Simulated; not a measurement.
# Stack of 2H-TaOSe under 2H-WSSe, shifted by two thirds of the diagonal in a perpendicular field

Wanted: the out-of-plane response of the stack of 2H-TaOSe under 2H-WSSe, shifted by two thirds of the diagonal. A positive field points along +c.

Calculated with an electronic-structure code; plane-wave DFT, PBE-D4, built-in PAW.

## (1) Starting point

The cell holds 6 atoms: 2 Se, 1 Ta, 1 O, 1 W and 1 S. Its edges and angles: a = 3.249 Å, b = 3.249 Å, c = 50.587 Å, α = 90.0°, β = 90.0°, γ = 120.0°. Regions: layer 1: 2H-TaOSe, 3 atoms (1 Se, 1 Ta and 1 O); layer 2: 2H-WSSe, 3 atoms (1 Se, 1 W and 1 S). Vacuum lies along c.

## (2) Relaxing the slab

The starting cell is a guess, so the in-plane lattice and the atoms are relaxed first, with the slab cut off from its images along the normal.

File input.yaml:

```yaml
crystal:
  lattice:
    - [3.24853, 0.0, 0.0]
    - [-1.624265, 2.813309505, 0.0]
    - [0.0, 0.0, 50.5870989602]
  atoms:
    - { symbol: Se, position: [0.3333333333, 0.6666666667, 0.4032648723] }
    - { symbol: Ta, position: [0.0, 0.0, 0.4430373172], spin: 1.0 }
    - { symbol: O, position: [0.3333333333, 0.6666666667, 0.4661719418] }
    - { symbol: Se, position: [0.0, 0.0, 0.5254755995] }
    - { symbol: W, position: [0.6666666667, 0.3333333333, 0.5632464931] }
    - { symbol: S, position: [0.0, 0.0, 0.5967351277] }
  periodic: [true, true, false]
magnetization:
  spin_polarized: true
kpoints:
  mp_grid: { grid: [12, 12, 1] }
hamiltonian:
  xc: pbe
  dispersion: d4
scf:
  occupations: { method: fermi_dirac, width: 0.05 }
  convergence: { dr2_threshold: 1.0e-09 }
relax:
  f_tol: 0.004
  max_steps: 90
  cell: {}
output:
  write_potential: true
  write_density: true
  volumetric_format: npy
```

Command:

```sh
dft run input.yaml --threads 4 --pin off --max-ram 6144MiB --backend cpu --events-out ev --progress --plain --runs-dir out
```

Numbers of over 12 decimals in the logs are rounded to 6 here.

The program printed:

```text
Warning: relax.cell: scf.convergence.dr2_threshold = 1e-9 eV is looser than the 1.5324524189e-10 eV advised for a relaxation that steers and ends on the stress (1e-10 eV for each atom of the cell: 6, times the square of relax.cell.stress_2d_tol = 0.05 N/m over 19.8 Å (the atoms' height at the walk's start and 5 Å past either face), 2.527e-2 GPa, over a crystal's default 0.05). What an SCF threshold leaves in a stress goes as its square root, and in the free energy as the threshold itself, and one threshold admits the most on a small cell: [figures from the program's tests cut] Set scf.convergence.dr2_threshold to 1.5324524189e-10 eV or tighter. [rest of the remark cut]
Engine: dft, aarch64-unknown-linux-gnu
Pseudopotentials: kind: paw
Pseudopotential: Se, paw, valence charge 16, recommended cutoff 420 eV (normal), Se.paw
Pseudopotential: Ta, paw, valence charge 13, recommended cutoff 420 eV (normal), Ta.paw
Pseudopotential: O, paw, valence charge 6, recommended cutoff 420 eV (normal), O.paw
Pseudopotential: W, paw, valence charge 14, recommended cutoff 420 eV (normal), W.paw
Pseudopotential: S, paw, valence charge 6, recommended cutoff 420 eV (normal), S.paw
Functional definition: PBE
  parameter kappa = 0.804
  parameter beta = 0.066725
  exchange = pbe_x(kappa = kappa, mu = beta*pi^2/3)
  correlation = pbe_c(beta = beta)
Crystal: 6 atoms, lattice volume = 462.322 Å³
Basis set: ecut = 420 eV, 9205 PW (Γ), exchange–correlation on 48×48×720 points (8 copies of the dense FFT grid, shifted against one another)
Bands: 44, of which v1, the nominal top of the filled ones, is band 36 counted from 1 (35 counted from 0)
Symmetry: 6 space group operations
Space group: P3m1 (ITA 156), of the structure as read, at distance tolerance 7.7e-5 Å
Magnetic group: BNS 156.49 (UNI 1279), of the structure as read, at distance tolerance 7.7e-5 Å
k-points: 19 of 144 (time reversal used)
Non-local potential: Se, projectors of the file, l = 0: 2, l = 1: 2, l = 2: 3, l = 3: 1
Non-local potential: Ta, projectors of the file, l = 0: 3, l = 1: 2, l = 2: 2, l = 3: 1
Non-local potential: O, projectors of the file, l = 0: 2, l = 1: 2, l = 2: 1
Non-local potential: W, projectors of the file, l = 0: 3, l = 1: 2, l = 2: 2, l = 3: 1
Non-local potential: S, projectors of the file, l = 0: 2, l = 1: 2, l = 2: 2
PAW form: soft (Blöchl's): semilocal exchange-correlation on the pseudo side does not see the compensation charge
PAW one-centre angular grid: Se, 590 points (default); XC on 64 Gauss nodes
PAW one-centre angular grid: Ta, 590 points (default); XC on 64 Gauss nodes
PAW one-centre angular grid: O, 110 points (default); XC on 64 Gauss nodes
PAW one-centre angular grid: W, 590 points (default); XC on 64 Gauss nodes
PAW one-centre angular grid: S, 110 points (default); XC on 64 Gauss nodes
Initial density: superposition of atomic densities (neutral atoms: chi_scale 0, normalization atom)
Starting moments: Σ|m| = 1 μB on 1 of 6 sites
Initial wavefunctions: pseudopotential atomic-orbital guess
Functional: x = pbe(κ = 0.804, μ = 0.219515), c = pbe(β = 0.066725)
SCF iter   1: F=—  HF=-32731.405993 eV  |F-HF|=—  |Δ(HF+E_count)|=         —  Δρ=1.99e-2 (↑1.99e-2 ↓1.85e-2)  dr2=9.01e0  dr2_m=2.97e-2  M=0.840 μB ∫|m|=0.853 μB  β_m=0.30  ethr=3.10e-3  ⟨swp⟩=14.7  Hψ=10192  notcnv=0
Mixer restart at iter 1: flushing history
preconditioner: auto → LDOS  [metal: Δε(μ)=0.080 eV  Ē_g=8.209 eV  σ=0.050 eV  W_gap=0.38  n_scr=32 (ndim 8)  ℏωp=9.9 eV  f_vac=0.731  D(μ)=2.25/eV (n_scr^D=14)]
spin=Collinear: LDOS preconditioning applied to the charge; magnetization (m = ρ↑ − ρ↓) channel mixes plain (no charge-response kernel on spin).
SCF iter   2: F=—  HF=-32730.034496 eV  |F-HF|=—  |Δ(HF+E_count)|=    1.37e0  Δρ=1.16e-2 (↑1.16e-2 ↓1.06e-2)  dr2=3.13e0  dr2_m=1.53e-2  M=0.818 μB ∫|m|=0.851 μB  β_m=0.47  ethr=3.10e-3  ⟨swp⟩=3.0  Hψ=3127  notcnv=0  defer=73
SCF iter   3: F=—  HF=-32729.474883 eV  |F-HF|=—  |Δ(HF+E_count)|=   5.60e-1  Δρ=3.33e-3 (↑3.33e-3 ↓3.18e-3)  dr2=6.72e-1  dr2_m=3.47e-3  M=0.766 μB ∫|m|=0.795 μB  β_m=0.44  ethr=3.10e-3  ⟨swp⟩=3.6  Hψ=3391  notcnv=0  defer=75
SCF iter   4: F=—  HF=-32729.451275 eV  |F-HF|=—  |Δ(HF+E_count)|=   2.36e-2  Δρ=2.12e-3 (↑1.82e-3 ↓2.12e-3)  dr2=1.34e-1  dr2_m=2.23e-3  M=0.751 μB ∫|m|=0.777 μB  β_m=0.46  ethr=9.46e-4  ⟨swp⟩=3.7  Hψ=2941  notcnv=0  defer=72
SCF iter   5: F=—  HF=-32729.457528 eV  |F-HF|=—  |Δ(HF+E_count)|=         —  Δρ=1.01e-3 (↑1.01e-3 ↓1.01e-3)  dr2=9.62e-3  dr2_m=1.89e-3  M=0.713 μB ∫|m|=0.728 μB  β_m=0.46  ethr=1.89e-4  ⟨swp⟩=3.0  Hψ=2816  notcnv=0  defer=72
SCF iter   6: F=—  HF=-32729.460427 eV  |F-HF|=—  |Δ(HF+E_count)|=   2.90e-3  Δρ=5.40e-4 (↑5.40e-4 ↓5.07e-4)  dr2=2.90e-3  dr2_m=6.82e-4  M=0.711 μB ∫|m|=0.725 μB  β_m=0.64  ethr=1.36e-5  ⟨swp⟩=2.9  Hψ=2654  notcnv=0  defer=72
SCF iter   7: F=—  HF=-32729.461773 eV  |F-HF|=—  |Δ(HF+E_count)|=   1.35e-3  Δρ=1.75e-4 (↑1.52e-4 ↓1.75e-4)  dr2=2.50e-4  dr2_m=8.05e-5  M=0.709 μB ∫|m|=0.721 μB  β_m=0.69  ethr=4.09e-6  ⟨swp⟩=3.0  Hψ=3021  notcnv=0  defer=72
SCF iter   8: F=—  HF=-32729.461868 eV  |F-HF|=—  |Δ(HF+E_count)|=   9.52e-5  Δρ=8.86e-5 (↑8.39e-5 ↓8.86e-5)  dr2=3.70e-4  dr2_m=1.19e-5  M=0.709 μB ∫|m|=0.720 μB  β_m=0.69  ethr=3.52e-7  ⟨swp⟩=3.4  Hψ=3339  notcnv=0  defer=72
SCF iter   9: F=—  HF=-32729.461863 eV  |F-HF|=—  |Δ(HF+E_count)|=   5.23e-6  Δρ=2.04e-5 (↑2.04e-5 ↓2.00e-5)  dr2=4.47e-6  dr2_m=1.04e-6  M=0.708 μB ∫|m|=0.719 μB  β_m=0.68  ethr=3.52e-7  ⟨swp⟩=2.7  Hψ=2447  notcnv=0  defer=72
SCF iter  10: F=—  HF=-32729.461867 eV  |F-HF|=—  |Δ(HF+E_count)|=   3.98e-6  Δρ=8.36e-6 (↑8.36e-6 ↓6.65e-6)  dr2=5.76e-7  dr2_m=1.27e-7  M=0.708 μB ∫|m|=0.719 μB  β_m=0.72  ethr=6.29e-9  ⟨swp⟩=3.9  Hψ=3802  notcnv=0  defer=72
SCF iter  11: F=—  HF=-32729.461869 eV  |F-HF|=—  |Δ(HF+E_count)|=   1.45e-6  Δρ=2.93e-6 (↑2.73e-6 ↓2.93e-6)  dr2=1.80e-7  dr2_m=2.10e-8  M=0.708 μB ∫|m|=0.719 μB  β_m=0.68  ethr=8.11e-10  ⟨swp⟩=3.1  Hψ=3322  notcnv=0  defer=72
SCF iter  12: F=—  HF=-32729.461869 eV  |F-HF|=—  |Δ(HF+E_count)|=   1.65e-7  Δρ=1.27e-6 (↑1.27e-6 ↓1.01e-6)  dr2=3.89e-8  dr2_m=3.23e-9  M=0.708 μB ∫|m|=0.719 μB  β_m=0.64  ethr=2.53e-10  ⟨swp⟩=3.3  Hψ=3148  notcnv=0  defer=72
SCF iter  13: F=—  HF=-32729.461869 eV  |F-HF|=—  |Δ(HF+E_count)|=   6.18e-8  Δρ=5.21e-7 (↑5.21e-7 ↓4.36e-7)  dr2=4.88e-9  dr2_m=5.52e-10  M=0.708 μB ∫|m|=0.719 μB  β_m=0.66  ethr=5.49e-11  ⟨swp⟩=3.1  Hψ=2879  notcnv=0  defer=72
[...]
relax step   6: F+E_penalty+E_count = -32730.56991020 eV  Δ(F+E_penalty+E_count) = -2.754e-3 eV  max|allowed force component| = 1.086e-2 eV/Å  Δτ_max = 0.0510 Å  P = -0.126 N/m  Ω = 451.001 Å³  energy of the carried Pulay correction = +2.285e-3 eV  fix = [c, alpha, beta]  reactions: c -0.000 N/m  (13 SCF iters, accepted)
[...]
relax step   7: F+E_penalty+E_count = -32730.57003895 eV  Δ(F+E_penalty+E_count) = -1.288e-4 eV  max|allowed force component| = 5.069e-3 eV/Å  Δτ_max = 0.0044 Å  P = +0.052 N/m  Ω = 450.545 Å³  energy of the carried Pulay correction = +2.379e-3 eV  fix = [c, alpha, beta]  reactions: c +0.000 N/m  (9 SCF iters, accepted)
[...]
relax step   8: F+E_penalty+E_count = -32730.57001807 eV  Δ(F+E_penalty+E_count) = +2.088e-5 eV  max|allowed force component| = 8.657e-4 eV/Å  Δτ_max = 0.0009 Å  P = +0.003 N/m  Ω = 450.674 Å³  energy of the carried Pulay correction = +2.352e-3 eV  fix = [c, alpha, beta]  reactions: c +0.000 N/m  (7 SCF iters, accepted)
Initial wavefunctions: pseudopotential atomic-orbital guess (no wavefunctions were taken with the density)
iter 1 solved again at ethr=9.07e-8 eV; its pass at ethr=3.10e-3 eV (dr2=6.44e-5 eV) is discarded
SCF iter   1: F=—  HF=-32730.568052 eV  |F-HF|=—  |Δ(HF+E_count)|=         —  Δρ=2.38e-5 (↑2.38e-5 ↓2.31e-5)  dr2=1.51e-6  dr2_m=2.01e-9  M=0.593 μB ∫|m|=0.601 μB  β_m=0.65  ethr=9.07e-8  ⟨swp⟩=7.1  Hψ=19213  notcnv=0
spin=Collinear: LDOS preconditioning applied to the charge; magnetization (m = ρ↑ − ρ↓) channel mixes plain (no charge-response kernel on spin).
SCF iter   2: F=—  HF=-32730.567933 eV  |F-HF|=—  |Δ(HF+E_count)|=   1.19e-4  Δρ=7.71e-6 (↑7.71e-6 ↓7.59e-6)  dr2=2.33e-7  dr2_m=3.29e-10  M=0.593 μB ∫|m|=0.601 μB  β_m=0.55  ethr=2.12e-9  ⟨swp⟩=3.7  Hψ=3805  notcnv=0
SCF iter   3: F=—  HF=-32730.567933 eV  |F-HF|=—  |Δ(HF+E_count)|=   3.47e-7  Δρ=3.58e-6 (↑3.58e-6 ↓3.52e-6)  dr2=1.03e-7  dr2_m=6.38e-11  M=0.593 μB ∫|m|=0.601 μB  β_m=0.70  ethr=3.29e-10  ⟨swp⟩=3.1  Hψ=3070  notcnv=0
SCF iter   4: F=—  HF=-32730.567933 eV  |F-HF|=—  |Δ(HF+E_count)|=   6.63e-8  Δρ=1.40e-6 (↑1.39e-6 ↓1.40e-6)  dr2=9.16e-8  dr2_m=1.16e-11  M=0.593 μB ∫|m|=0.601 μB  β_m=0.66  ethr=1.45e-10  ⟨swp⟩=2.9  Hψ=2632  notcnv=0
SCF iter   5: F=—  HF=-32730.567933 eV  |F-HF|=—  |Δ(HF+E_count)|=   7.92e-9  Δρ=4.96e-7 (↑4.96e-7 ↓4.95e-7)  dr2=2.88e-8  dr2_m=5.27e-12  M=0.593 μB ∫|m|=0.601 μB  β_m=0.52  ethr=1.29e-10  ⟨swp⟩=2.9  Hψ=2381  notcnv=0
SCF iter   6: F=—  HF=-32730.567933 eV  |F-HF|=—  |Δ(HF+E_count)|=   2.61e-9  Δρ=2.43e-7 (↑2.40e-7 ↓2.43e-7)  dr2=2.05e-9  dr2_m=3.56e-12  M=0.593 μB ∫|m|=0.601 μB  β_m=0.49  ethr=4.06e-11  ⟨swp⟩=3.1  Hψ=2587  notcnv=0
SCF iter   7: F=-32730.567933 eV  HF=-32730.567933 eV  |F-HF|=1.49e-8  |Δ(HF+E_count)|=   9.09e-9  Δρ=1.04e-7 (↑1.04e-7 ↓9.06e-8)  dr2=2.88e-10  dr2_m=2.59e-12  M=0.593 μB ∫|m|=0.601 μB  ethr=1.41e-12  ⟨swp⟩=12.5  Hψ=13693  notcnv=0
SCF 9 converged in 7 iterations: F = -32730.567933 eV  dr2 = 2.88e-10
relax step   9: F+E_penalty+E_count = -32730.56793349 eV  Δ(F+E_penalty+E_count) = +2.085e-3 eV  max|allowed force component| = 8.652e-4 eV/Å  Δτ_max = 0.0000 Å  P = -0.038 N/m  Ω = 450.674 Å³  fix = [c, alpha, beta]  reactions: c -0.000 N/m  stress off target by 3.76e-2 N/m on what of the cell is left free  SCF on the basis re-selected at this cell (its energy is not comparable with the rows above)  (7 SCF iters)
basis re-selected at this cell: Δ(F+E_penalty+E_count) = +2.085e-3 eV, ΔP = -0.040 N/m vs the last step (what re-selecting the basis moved, of the pressure what is left beyond the Pulay correction that the steps carried, after the strain that the cell walked since its last selection, with what the two solves' SCF thresholds leave and, on support functions, any second-order correction that the steps lacked; it is no m [...]
WARN: The output density's exchange-correlation potential varies sharply where the density is thin. Do not read a vacuum level from v_tot or v_xc, or from such a field of the output density. On a cell that repeats whose density bears no net charge and no dipole along the vacuum's axis use v_es (v_loc + v_h of the components); under efield.dipole_correction with no amplitude use v_es + v_field, which holds any externa [...]
SCF converged after 7 iterations
Magnetization: 0.5928 μB (35.7964 up, 35.2036 down)
Absolute magnetization: 0.6010 μB (∫|ρ↑−ρ↓|, with the PAW one-centre terms)
Spin contamination: 0.0071 ħ² per cell (⟨S²⟩ above its minimum at these occupations)
Per-site moments (μB) at R_I (Å): [(0.014489, 1.067350), (0.181909, 0.873195), (0.062462, 0.873195), (0.000711045, 1.042407), (0.00102129, 0.995507), (0.000289076, 0.995507)]
Free energy (F): -32730.567933 eV
Harris-Foulkes:  -32730.567933 eV  (|F-HF|=1.49e-8)
Internal energy: -32730.550224 eV  (E = F + TS)
E sigma→0 (E₀):  -32730.559079 eV
Entropy (-TS):   -0.017709 eV (-2.952 meV/atom)
Fermi energy:    -5.382783 eV
--- Per-component energies (eV) ---
  E_band       = -2267.251193
  E_kinetic    = 1338.215151
  E_local      = -469070.803598  (includes V_loc(G=0)·N_el)
  E_nonlocal   = -1100.202155
  E_hartree    = 233614.536936
  E_xc         = -866.454400
  E_vxc        = -823.108209  (∫ρ·V_xc dr)
  E_paw        = -21539.708668  (= ΣΔE_a)
  E_vpaw       = 159.575265  (= ΣTr[D̂ρ^β])
  E_aug_tail   = 0.001413  (compensation charges beyond the density's cutoff)
  E_ewald      = 224895.781666
  E_disp       = -1.916570  (pairwise vdW)
  E_smearing   = -0.017709  (= −TS)
  E_closure    = -0.000000  (closes the sum)
  Σ components = -32730.567933   (vs F -32730.567933, Δ=0.00e0)
--- Forces (eV/Å), atoms counted from 1 ---
  atom   1  Se     0.00000000     0.00000000    -0.00086466
  atom   2  Ta     0.00000000     0.00000000     0.00057543
  atom   3  O      0.00000000     0.00000000     0.00029720
  atom   4  Se     0.00000000     0.00000000    -0.00083841
  atom   5  W      0.00000000    -0.00000000     0.00025587
  atom   6  S      0.00000000     0.00000000     0.00057778
  max |Σ_I F_I| component: 3.20e-6 eV/Å
--- 2D stress c σ (N/m, compression-positive) ---
       -0.037552       0.000000      -0.000000
        0.000000      -0.037552      -0.000000
       -0.000000      -0.000000      -0.000000
  P = ½ c Tr σ = -0.0376 N/m
--- Band table (eV; the first three rows and the last of 38) ---
  k-point 0 ↑: bands = [... 32 lower, -6.1914, -6.1914, -5.5820, -4.3644, -2.3994, -2.3994, -2.2032, -2.1482, ... 4 higher]
  k-point 1 ↑: bands = [... 32 lower, -6.5884, -6.2898, -5.6130, -4.4797, -2.6038, -2.5075, -2.3590, -2.3267, ... 4 higher]
  k-point 2 ↑: bands = [... 32 lower, -6.7520, -6.4957, -5.8252, -4.9697, -3.1672, -2.7402, -2.6057, -2.5654, ... 4 higher]
  k-point 18 ↓: bands = [... 32 lower, -7.8030, -7.5501, -5.3857, -5.2043, -3.5317, -3.0455, -2.3110, -1.6692, ... 4 higher]
  the weakly bound empty levels are not read free of the cell's end (no_gap_told)
--- Relaxed structure (8 steps of the walk, 8 accepted, 1 SCFs on fresh bases) ---
  F+E_penalty+E_count = -32730.56793349 eV   max|allowed force component| = 8.652e-4 eV/Å   (the final SCF, on the basis selected at the relaxed cell)
  cell:  # Å, volume = 450.6739 Å³
    - [3.207347, 0, 0]
    - [-1.603674, 2.777644, 0]
    - [0, 0, 50.5870989602]
  atoms:
    - { symbol: Se, position: [0.333333, 0.666667, 0.411470] }
    - { symbol: Ta, position: [-7.542380104810982e-18, -2.77555756156293e-17, 0.447196] }
    - { symbol: O, position: [0.333333, 0.666667, 0.467471] }
    - { symbol: Se, position: [-1.3569762007472052e-17, -2.7755575615628562e-17, 0.524405] }
    - { symbol: W, position: [0.666667, 0.333333, 0.558397] }
    - { symbol: S, position: [-2.126133815760866e-17, -2.7755575615628655e-17, 0.588991] }
```

Run time: 3.2 min. Hardware: 4 threads of Arm Neoverse V2, shared host; peak memory 1.3 GiB.

The steps of the relaxation:

```csv
step,energy less that of the first step (eV),largest force component (eV/Å),volume (Å³)
1,0.0000,2.8227,462.32
2,-1.0250,1.2928,455.69
3,-1.1044,0.0657,448.48
4,-1.1051,0.0847,451.56
5,-1.1053,0.0775,451.51
6,-1.1080,0.0109,451.00
7,-1.1082,0.0051,450.54
8,-1.1081,0.0009,450.67
9*,-1.1061,0.0009,450.67
```

Relaxation steps marked * repeat the geometry before them on a plane-wave basis chosen anew for their cell, so energy and pressure can jump there.

Forces are held to the 6 operations that the run works with; a distortion that breaks them can't arise in this run.

```csv
cell as run,before,after,change
a (Å),3.249,3.207,-1.3 %
b (Å),3.249,3.207,-1.3 %
```

The atoms that moved most (Å, along periodic axes as changes of fractional coordinates times the final cell, across vacuum about the mean position):

```csv
atom,dx,dy,dz,length
Se1,0.000,0.000,0.415,0.415
S6,0.000,0.000,-0.392,0.392
W5,0.000,0.000,-0.245,0.245
Ta2,0.000,0.000,0.210,0.210
O3,0.000,0.000,0.066,0.066
Se4,0.000,0.000,-0.054,0.054
```

Final coordinates:

```cif
data_structure
_symmetry_space_group_name_H-M 'P 1'
_symmetry_Int_Tables_number 1
_cell_length_a 3.2073
_cell_length_b 3.2073
_cell_length_c 50.5871
_cell_angle_alpha 90.000
_cell_angle_beta 90.000
_cell_angle_gamma 120.000
_cell_volume 450.67
loop_
_atom_site_label
_atom_site_type_symbol
_atom_site_fract_x
_atom_site_fract_y
_atom_site_fract_z
_atom_site_occupancy
Se1 Se 0.33333 0.66667 0.41147 1
Ta2 Ta 0.00000 0.00000 0.44720 1
O3 O 0.33333 0.66667 0.46747 1
Se4 Se 0.00000 0.00000 0.52441 1
W5 W 0.66667 0.33333 0.55840 1
S6 S 0.00000 0.00000 0.58899 1
```

This step gave:

- energy at zero smearing: -32730.5591 eV
- total moment: 0.5928 μB
- site moments: 0.01449, 0.1819, 0.06246, 7.11e-4, 0.001021, 2.89e-4 μB

Site moment by atom:

```csv
atom,site moment (μB)
Se1,0.014
Ta2,0.182
O3,0.062
Se4,0.001
W5,0.001
S6,0.000
```

The lattice constant a goes from 3.249 to 3.207 Å.

[end of part 1 of 3]

[Logs are printed without paths, hosts, clocks, repeated set-up lines and the standing remarks that a program may print on its own settings, such as how far it seeks lower states.]

[Hosts, paths, dates, database ids (printed as entryN), source tags and the programs' standing remarks are cut or masked in the printed files.]

[Maps of the electrostatic potential energy from the program leave out the sawtooth potential of an applied field or a dipole correction, so their vacuum need not be flat; planar profiles and work functions include it.]
